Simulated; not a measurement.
Input file for the program: R-RI-MP2/cc-pVQZ on CH4BBrO (SMILES COBBr), a point of a torsion scan. Files ending in .json are basis or fitting sets from the Basis Set Exchange. The run froze 17 orbitals, filled d shells among them.

Input for the program:
```yaml
crystal:
  periodic: [false, false, false]
  atoms:
    - {symbol: C, position_ang: [-1.18699918, 0.04084341, 0.17296803]}
    - {symbol: O, position_ang: [0.15261751, -0.16500467, -0.09491215]}
    - {symbol: B, position_ang: [1.40249251, -0.35386019, -0.28627850]}
    - {symbol: Br, position_ang: [2.54779528, 1.17313494, -0.51608378]}
    - {symbol: H, position_ang: [-1.31481881, 0.94276368, 0.78159031]}
    - {symbol: H, position_ang: [-1.60278202, -0.82339018, 0.70288937]}
    - {symbol: H, position_ang: [-1.72008337, 0.17261259, -0.77254992]}
    - {symbol: H, position_ang: [1.91833584, -1.41460443, -0.34728647]}
basis:
  gaussian:
    orbitals: cc-pVQZ
    fitting: {mean_field: def2-universal-JKFIT, correlation: cc-pVQZ-RIFIT.json}
magnetization: {spin_polarized: false}
correlation: {method: mp2, electrons: outside_noble_gas}
scf: {lower_state_search: off}
```

Q: Predict the final total energy.

A: -2713.0485 hartree.

Q: How many basis functions does it have, and what does it roughly cost on one machine?

A: 353 functions; about 6 core-seconds (a rough figure).
